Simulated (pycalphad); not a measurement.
Source of the numbers: pycalphad with the COST 507 light-alloy database (1999); pressure 1 atm. The database dates from 1999; later assessments differ in places, in temperatures and in the compounds included. Amounts are mole fractions of atoms.

Give the equilibrium state of Ti-39.8Al (at.%) at 1300 K.

ALM_D019, fraction 0.903, with 38.8 Al at.%; ALTI, fraction 0.097, with 48.6 Al at.%.

Give the equilibrium state of Ti-39.8Al (at.%) at 1400 K.

ALM_D019, fraction 0.861, with 39.7 Al at.%; HCP_A3, fraction 0.139, with 40.7 Al at.%.

Database names, with the compositions (at.%) that they take in these runs: ALM_D019: Ti 60-68 Al 32-40; ALTI: Ti 50 Al 49. HCP_A3 is hcp.
